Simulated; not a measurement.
# Ta2O5 (Pmmm): the dielectric response by several routes, part 2 of 2

Wanted: ε∞ of Ta2O5 (Pmmm) from perturbation theory, a sum over states and the RPA step of G0W0, with cost.

Linear response on LDA, plane waves, PAW. Known limits of the many-body steps: not at the basis limit; no spin-orbit coupling; coarse k mesh.

So far. Step 2 (Response to a homogeneous field): One over ε∞ averages 0.14, under the quarter of exact exchange in PBE0, which by this rule of thumb may open the gap too far.

**3. Independent-particle spectrum**

The independent-particle spectrum shows where the oscillator strength lies, before excitons and local fields.

This step: independent-particle optics on LDA, plane waves, PAW.

File input.yaml:

```yaml
crystal:
  lattice:
    - [3.677, 0.0, 0.0]
    - [0.0, 3.897, 0.0]
    - [0.0, 0.0, 6.217]
  atoms:
    - { symbol: Ta, position: [0.5, 0.0, 0.5] }
    - { symbol: Ta, position: [0.0, 0.0, 0.0] }
    - { symbol: O, position: [0.0, 0.0, 0.3219194705] }
    - { symbol: O, position: [0.0, 0.0, 0.6780805295] }
    - { symbol: O, position: [0.5, 0.5, 0.5] }
    - { symbol: O, position: [0.5, 0.0, 0.0] }
    - { symbol: O, position: [0.0, 0.5, 0.0] }
kpoints:
  mp_grid: { grid: [6, 6, 4] }
hamiltonian:
  xc: lda
scf:
  occupations: { method: fixed }
  n_extra_bands: 61
output:
  optics: { e_range: [0, 25], de: 0.1, sigma: 0.2 }
```

Run with:

```sh
dft run input.yaml --threads 3 --pin off --max-ram 92160MiB --backend cuda --events-out ev --progress --plain --runs-dir out --devices 1 --max-vram 13GiB  # rebuilt from the run's record
```

Numbers of over 12 decimals in the logs are rounded to 6 here.

The program printed:

```text
[...]
GPUs: using 1 of 1 available (devices: 1).
[...]
GPU FFT provider: cuFFT
GPU libraries: cuBLAS 13.8.2, cuFFT 12.4.0, cuSOLVER 12.3.4
Crystal: 7 atoms, lattice volume = 89.085 Å³
Basis set: ecut = 420 eV, 1749 PW (Γ)
Bands: 89, of which v1, the nominal top of the filled ones, is band 28 counted from 1 (27 counted from 0)
Symmetry: 8 space group operations
[...]
k-points: 48 of 144
[...]
GPU buffer pool allocated for 30375 grid points (all kernels)
[...]
SCF iter   1: F=—  HF=-22146.647684 eV  |F-HF|=—  |Δ(HF+E_count)|=         —  Δρ=1.80e-2  dr2=2.48e-1  ethr=1.77e-3  ⟨swp⟩=4.0  Hψ=14843  notcnv=0  defer=2758
[...]
SCF iter  13: F=-22146.588643 eV  HF=-22146.588643 eV  |F-HF|=3.64e-12  |Δ(HF+E_count)|=  4.73e-11  Δρ=9.63e-8  dr2=4.68e-12  ethr=1.00e-12  ⟨swp⟩=11.9  Hψ=32063  notcnv=0
SCF 1 converged in 13 iterations: F = -22146.588643 eV  dr2 = 4.68e-12
[...]
Optics k sum: 0 of 48 k-points
Optics k sum: 3 of 48 k-points
[...]
Optics k sum: 48 of 48 k-points
[...]
SCF converged after 13 iterations
Free energy (F): -22146.588643 eV
[...]
Internal energy: -22146.588643 eV  (E = F + TS)
E sigma→0 (E₀):  -22146.588643 eV
Fermi energy:    8.804503 eV
[...]
--- Band table (eV; the first three rows and the last of 48) ---
  k-point 0: bands = [... 24 lower, 7.2795, 7.9548, 7.9568, 8.1488, 9.1256, 9.5724, 9.9891, 10.8943, ... 57 higher]
  k-point 1: bands = [... 24 lower, 6.8011, 7.6138, 7.9433, 8.1467, 9.5818, 9.5827, 10.1337, 11.0458, ... 57 higher]
  k-point 2: bands = [... 24 lower, 6.7491, 7.5011, 7.9310, 8.1442, 9.5913, 10.0402, 10.3040, 11.0305, ... 57 higher]
  k-point 47: bands = [... 24 lower, 5.6129, 6.3315, 7.9131, 8.8045, 9.6734, 12.0940, 12.1993, 13.0242, ... 57 higher]
```

Run time: 86 s. Hardware: 1 × NVIDIA H100 80GB HBM3 (shared by 6 runs) with 3 threads of AMD EPYC 7R13 (Zen 3), shared host; peak memory 2 GiB; 3.1 min of CPU time.

This step gave:

```
ε∞ without local fields (xx, yy, zz)                                   : 7.305, 8.731, 6.027
electrons in the f-sum (xx, yy, zz)                                    : 43.08, 43.42, 43.03
bands in the explicit sum (the static value is completed to all bands) : 89
```

The sum gives ε∞ = 7.31, 8.73 and 6.03 without local fields.

The ε₂ has structure finer than the step of the table below, so its rows give means over 1 eV, whole bins alone (the curve runs from 0 to 25 eV). Peaks (eV: height): xx 5.9: 13.2, 11.2: 4.24; yy 4.6: 11.4, 9.3: 7.18; zz 2.5: 3.70, 4.1: 7.48, 6.9: 5.40, 11.3: 4.19.

Independent particles, no local fields, Gaussian width 0.2 eV. ε₂ against photon energy; means over each step:

```
photon energy (eV)     xx     yy     zz
                 1  0.272  0.281  0.329
                 2  0.864   1.97   1.63
                 3   3.24   7.48   2.75
                 4   5.52   9.81   5.22
                 5   5.74   9.17   2.31
                 6   11.4   3.64   3.45
                 7   5.96   1.80   4.75
                 8   3.24   1.18   3.44
                 9   2.35   5.31   2.42
                10   2.78   4.63   1.85
                11   3.42   2.27   3.25
                12   2.80   1.91   3.34
                13   1.87   1.66   1.75
                14   1.79   1.37   1.37
                15   1.63   2.05   1.72
                16   1.69   1.84   1.66
                17   1.58   1.33   1.17
                18   1.35   1.27   1.10
                19   1.09   1.15  0.985
                20   1.01   1.06   1.20
                21   1.03   1.13   1.19
                22  0.880   1.08   1.17
                23  0.970   1.03  0.879
                24  0.816  0.784  0.762
```

The loss function has structure finer than the step of the table below, so its rows give means over 0.5 eV, whole bins alone (the curve runs from 0 to 25 eV). Peaks (eV: height): xx 9.20: 0.450, 19.70: 0.917, 21.40: 0.990, 24.80: 1.15; yy 7.40: 0.583, 13.50: 0.687, 19.90: 0.822, 23.80: 1.11; zz 4.50: 0.236, 9.40: 0.401, 13.10: 0.631, 16.90: 0.749, 18.20: 0.792, 22.80: 0.866.

Independent particles, no local fields, Gaussian width 0.2 eV. Loss function against photon energy; means over each step:

```csv
photon energy (eV),xx,yy,zz
0.5,0.00139,0.00411,0.00212
1.0,0.00387,0.00204,0.00562
1.5,0.0104,0.00785,0.0205
2.0,0.0119,0.0175,0.0218
2.5,0.0153,0.0221,0.0623
3.0,0.0295,0.0382,0.0590
3.5,0.0515,0.0626,0.0617
4.0,0.0652,0.0796,0.0917
4.5,0.0731,0.0833,0.212
5.0,0.0737,0.105,0.173
5.5,0.0554,0.156,0.0963
6.0,0.0727,0.259,0.100
6.5,0.0976,0.418,0.127
7.0,0.148,0.492,0.170
7.5,0.265,0.405,0.216
8.0,0.298,0.0910,0.275
8.5,0.358,0.0928,0.313
9.0,0.413,0.112,0.353
9.5,0.368,0.146,0.378
10.0,0.272,0.211,0.243
10.5,0.317,0.315,0.210
11.0,0.240,0.433,0.196
11.5,0.262,0.527,0.244
12.0,0.366,0.509,0.286
12.5,0.457,0.516,0.391
13.0,0.549,0.581,0.604
13.5,0.530,0.661,0.618
14.0,0.537,0.531,0.609
14.5,0.602,0.392,0.488
15.0,0.578,0.419,0.421
15.5,0.535,0.422,0.457
16.0,0.562,0.547,0.580
16.5,0.602,0.711,0.718
17.0,0.622,0.691,0.713
17.5,0.604,0.645,0.617
18.0,0.762,0.763,0.751
18.5,0.855,0.757,0.683
19.0,0.864,0.741,0.554
19.5,0.881,0.735,0.521
20.0,0.869,0.797,0.543
20.5,0.776,0.694,0.574
21.0,0.900,0.715,0.616
21.5,0.974,0.786,0.626
22.0,0.897,0.731,0.668
22.5,0.837,0.756,0.800
23.0,0.860,0.893,0.842
23.5,0.957,1.01,0.784
24.0,1.09,1.05,0.724
24.5,1.11,0.946,0.612
```

**4. RPA screening from the G0W0 run**

G0W0 replaces the xc potential by the self-energy, built once from these orbitals. Only a window of levels is corrected, while the sums run over the empty bands that the input names.

This step: G0W0 on LDA, plane waves, PAW.

input.yaml, the sections that differ from step 3:

```yaml
kpoints:
  mp_grid: { grid: [4, 4, 4] }
scf:
  occupations: { method: fixed }
gw:
  n_empty_bands: 705
  ecut_chi: 230.0
  qp_bands: [v2, c2]
  qp_kpoints: band_edges
  screening: { model: contour_deformation }
# crystal, hamiltonian: as in step 3
# output: removed
```

The program printed:

```text
GPUs: using 1 of 1 available (devices: 1).
[...]
GPU FFT provider: cuFFT
GPU libraries: cuBLAS 13.8.2, cuFFT 12.4.0, cuSOLVER 12.3.4
Crystal: 7 atoms, lattice volume = 89.085 Å³
Basis set: ecut = 420 eV, 1749 PW (Γ)
Bands: 35, of which v1, the nominal top of the filled ones, is band 28 counted from 1 (27 counted from 0)
Symmetry: 8 space group operations
[...]
k-points: 27 of 64
[...]
3    30     10.9146   -13.3628    -5.3242   -19.6286  0.7572    11.8416    11.8561  root
[...]
26    27      7.9205   -25.9682     4.4685   -21.0710  0.6823     7.5069     7.4918  root
    26    28      8.8161   -26.4103     4.5651   -21.3636  0.6850     8.3441     8.3345  root
    26    29      9.6628   -12.7534    -6.0417   -19.5838  0.7048    10.4508    10.4516  root
    26    30     12.0827   -15.9594    -5.4130   -22.2285  0.7256    12.9307    12.9386  root
[key lines of the parts left out:]
SCF converged after 9 iterations
Free energy (F): -22146.555038 eV
Fermi energy:    8.816077 eV
```

Run time: 1.8 min. Hardware: 1 × NVIDIA H100 80GB HBM3 (shared by 6 runs) with 3 threads; peak memory 4 GiB.

This step gave:

```yaml
bands_summed: 733
rpa_eps_infinity_on_this_mesh_eigenvalues: 5.846, 7.151, 10.96
plane_waves_in_the_screening_matrix: 699
g0w0_gap_on_the_mesh: 1.416 eV
k_of_the_valence_top: -0.5, -0.5, -0.5
k_of_the_conduction_bottom: -0.5, 0, 0
starting_gap_on_the_mesh: 0.2004 eV
least_direct_g0w0_gap_on_the_computed_points: 1.571 eV
```

The gap on the mesh goes from 0.20 eV to 1.42 eV, a correction of +1.22 eV. Between the two edge states, bare exchange in place of the xc potential would open the gap by 10.73 eV, and correlation takes back 9.51 eV.

Mean over the mesh in bins of 0.25 1/Å. Table of static inverse dielectric function, diagonal by length of q+G:

length of q+G (Å⁻¹), static inverse dielectric function, diagonal and a bar from the least value:
```
     0.25      0.201 
     0.49      0.214 #
     1.00      0.352 ######
     1.27      0.431 #########
     1.76      0.565 ##############
     2.02      0.624 ################
     2.51      0.719 ####################
     2.75      0.757 #####################
     3.01      0.790 #######################
     3.50      0.838 ########################
     3.75      0.858 #########################
     4.25      0.889 ##########################
     4.50      0.902 ###########################
     5.00      0.924 ############################
     5.25      0.933 ############################
     5.50      0.942 ############################
     6.00      0.956 #############################
     6.25      0.962 #############################
     6.75      0.972 #############################
     7.00      0.976 ##############################
     7.50      0.983 ##############################
     7.70      0.986 ##############################
```

**5. The values together**

Times are wall times on 1 × NVIDIA H100 80GB HBM3 (shared by 6 runs) with 3 threads of AMD EPYC 7R13 (Zen 3), shared host, good to a factor of about two.

```csv
method,mesh,"ε∞, low",middle,high,mean,time
perturbation theory (local fields and xc kernel),6×6×4 (response on 600 points),5.82,7.09,8.41,7.11,74 s
sum over states (no local fields),6×6×4,6.03,7.31,8.73,7.35,86 s
"RPA with local fields, on the GW mesh",4×4×4,5.85,7.15,10.96,7.98,1.8 min
```

**6. Outcome**

```yaml
perturbation_theory_local_fields_and_xc_kernel: 5.82, 7.09, 8.41
sum_over_states_no_local_fields: 6.03, 7.31, 8.73
rpa_with_local_fields_on_the_gw_mesh: 5.85, 7.15, 10.96
```

In words: Mean Born effective charge: Ta1 8.83, Ta2 8.57, O3 -3.36, O5 -3.73, O6 -3.50, O7 -3.46 e. The most distinct maxima of the ε₂ (xx) lie at 5.9 and 11.2 eV, the highest at 5.9 eV. The most distinct maxima of the loss function (xx) lie at 9.2, 19.7, 21.4 and 24.8 eV, the highest at 24.8 eV. The sum without local fields gives 7.35 in the mean against 7.11 by perturbation theory; local fields lower ε∞ and the xc kernel gives part of it back, though the sum also carries the error of its own mesh. The RPA values on the 4×4×4 mesh average 1.12 times those of perturbation theory (means 7.98 and 7.11, which can hide unlike anisotropies). Without the xc kernel RPA should lie a little lower; it lies higher here. Perturbation theory sums its response on a denser mesh of its own, so the coarser sum of the GW run is the likely cause. LDA usually puts the gap too low, which tends to raise ε∞. Ions are clamped, so the lattice part of the static constant is not in these numbers.

[Paths, hosts, dates, memory and timing lines, banners, echoed tables and standing remarks are left out of the program output.]

[Logs are printed without paths, hosts, clocks, repeated set-up lines and the standing remarks that a program may print on its own settings, such as how far it seeks lower states.]

[Runs of the session that timed out or met a known fault of the program may be left out.]

[Cells called generated may have been cut or substituted from an entry of the Crystallography Open Database or the Materials Project.]

[Hosts, paths, dates, database ids (printed as entryN), source tags and the programs' standing remarks are cut or masked in the printed files.]
